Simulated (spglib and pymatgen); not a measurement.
An unreduced description of a crystal follows.

```yaml
crystal:
  lattice:
    - [6.84106, 7.06452, -10.77590]
    - [-3.02390, -7.05631, -1.38636]
    - [-1.81653, 5.55670, -2.37173]
  atoms:
    - { symbol: B, position: [0.74532, 0.82922, 0.52400] }
    - { symbol: B, position: [0.24532, 0.22322, 0.81200] }
    - { symbol: B, position: [0.97112, 0.50652, 0.74080] }
    - { symbol: B, position: [0.69772, 0.23322, 0.57160] }
    - { symbol: B, position: [0.47112, 0.45792, 0.14360] }
    - { symbol: B, position: [0.97192, 0.94992, 0.64280] }
    - { symbol: B, position: [0.47192, 0.99852, 0.24000] }
    - { symbol: B, position: [0.19772, 0.62722, 0.85960] }
    - { symbol: O, position: [0.21062, 0.48862, 0.56970] }
    - { symbol: O, position: [0.32242, 0.42472, 0.87410] }
    - { symbol: O, position: [0.03922, 0.71932, 0.80210] }
    - { symbol: O, position: [0.40382, 0.91512, 0.43750] }
    - { symbol: O, position: [0.67622, 0.61722, 0.44470] }
    - { symbol: O, position: [0.12062, 0.56492, 0.07590] }
    - { symbol: O, position: [0.96792, 0.09222, 0.92660] }
    - { symbol: O, position: [0.47512, 0.59542, 0.41940] }
    - { symbol: O, position: [0.26682, 0.83922, 0.93890] }
    - { symbol: O, position: [0.82242, 0.89152, 0.30770] }
    - { symbol: O, position: [0.76682, 0.29682, 0.35410] }
    - { symbol: O, position: [0.53922, 0.54132, 0.94610] }
    - { symbol: O, position: [0.46792, 0.86102, 0.96420] }
    - { symbol: O, position: [0.17622, 0.15962, 0.02950] }
    - { symbol: O, position: [0.40342, 0.24452, 0.06850] }
    - { symbol: O, position: [0.71062, 0.37162, 0.83570] }
    - { symbol: O, position: [0.23242, 0.08482, 0.54790] }
    - { symbol: O, position: [0.73242, 0.96782, 0.81390] }
    - { symbol: O, position: [0.53962, 0.21192, 0.31510] }
    - { symbol: O, position: [0.62062, 0.03172, 0.50950] }
    - { symbol: O, position: [0.03962, 0.02052, 0.43230] }
    - { symbol: O, position: [0.90382, 0.73712, 0.58150] }
    - { symbol: O, position: [0.90342, 0.43592, 0.95130] }
    - { symbol: O, position: [0.97512, 0.36422, 0.45700] }
    - { symbol: Pr, position: [0.72152, 0.76032, 0.00600] }
    - { symbol: Pr, position: [0.22152, 0.69612, 0.37760] }
    - { symbol: Sc, position: [0.49602, 0.52582, 0.66790] }
    - { symbol: Sc, position: [0.99602, 0.02522, 0.16670] }
    - { symbol: Sc, position: [0.72152, 0.30242, 0.09020] }
    - { symbol: Sc, position: [0.44702, 0.93062, 0.71570] }
    - { symbol: Sc, position: [0.94702, 0.43122, 0.21690] }
    - { symbol: Sc, position: [0.22152, 0.15402, 0.29340] }
```

Task: Reduce this cell to its standard setting and name the space group.

Result: Monoclinic, point group 2/m, Pearson symbol mS80; the primitive cell holds 40 atoms. Sites, in one of the equivalent choices of origin:

Space group C2/c (No. 15); a = 7.8011 Å, b = 9.9171 Å, c = 12.1597 Å, α = 90.00°, β = 105.39°, γ = 90.00°

```csv
atom,site,symmetry,x,y,z
Pr,4e,2,0.0000,0.0321,0.7500
Sc,8f,1,0.0473,0.2497,0.0245
Sc,4e,2,0.0000,0.4258,0.2500
B,8f,1,0.2460,0.0243,0.5004
B,8f,1,0.2980,0.1970,0.2738
O,8f,1,0.1602,0.2712,0.2047
O,8f,1,0.0979,0.0890,0.4323
O,8f,1,0.2981,0.0585,0.2609
O,8f,1,0.2516,0.3844,0.0036
O,8f,1,0.0701,0.2334,0.6491
O,8f,1,0.1120,0.4043,0.4319
```

The structure is the DFT-relaxed one (GGA, GGA+U or r2SCAN) of Materials Project entry mp-18677. By spglib and pymatgen, symprec 0.01 Å.
